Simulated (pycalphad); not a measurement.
## Phase fractions of Al-2Cu (at.%)

All values are pycalphad results on the COST 507 light-alloy database (1999) (1 atm), not direct measurements. These are 1990s assessments: newer ones move some temperatures and phases. Phase fractions are per mole of atoms. Diffusion is slow at the low end, where real alloys seldom reach equilibrium.

```json
[
 {"T (K)": "925", "liquid": "1.000", "fcc": "-", "ALCU_THETA": "-"},
 {"T (K)": "900", "liquid": "0.286", "fcc": "0.714", "ALCU_THETA": "-"},
 {"T (K)": "875", "liquid": "0.112", "fcc": "0.888", "ALCU_THETA": "-"},
 {"T (K)": "850", "liquid": "0.034", "fcc": "0.966", "ALCU_THETA": "-"},
 {"T (K)": "825", "liquid": "-", "fcc": "1.000", "ALCU_THETA": "-"},
 {"T (K)": "800", "liquid": "-", "fcc": "1.000", "ALCU_THETA": "-"},
 {"T (K)": "775", "liquid": "-", "fcc": "0.989", "ALCU_THETA": "0.011"},
 {"T (K)": "750", "liquid": "-", "fcc": "0.978", "ALCU_THETA": "0.022"},
 {"T (K)": "725", "liquid": "-", "fcc": "0.970", "ALCU_THETA": "0.030"},
 {"T (K)": "700", "liquid": "-", "fcc": "0.963", "ALCU_THETA": "0.037"},
 {"T (K)": "675", "liquid": "-", "fcc": "0.958", "ALCU_THETA": "0.042"},
 {"T (K)": "650", "liquid": "-", "fcc": "0.954", "ALCU_THETA": "0.046"},
 {"T (K)": "625", "liquid": "-", "fcc": "0.950", "ALCU_THETA": "0.050"},
 {"T (K)": "600", "liquid": "-", "fcc": "0.948", "ALCU_THETA": "0.052"},
 {"T (K)": "575", "liquid": "-", "fcc": "0.946", "ALCU_THETA": "0.054"},
 {"T (K)": "550", "liquid": "-", "fcc": "0.944", "ALCU_THETA": "0.056"},
 {"T (K)": "525", "liquid": "-", "fcc": "0.943", "ALCU_THETA": "0.057"},
 {"T (K)": "500", "liquid": "-", "fcc": "0.942", "ALCU_THETA": "0.058"},
 {"T (K)": "475", "liquid": "-", "fcc": "0.941", "ALCU_THETA": "0.059"},
 {"T (K)": "450", "liquid": "-", "fcc": "0.941", "ALCU_THETA": "0.059"},
 {"T (K)": "425", "liquid": "-", "fcc": "0.940", "ALCU_THETA": "0.060"},
 {"T (K)": "400", "liquid": "-", "fcc": "0.940", "ALCU_THETA": "0.060"}
]
```

Database names, with the compositions (at.%) that they take in these runs: ALCU_THETA: Al 67 Cu 32.
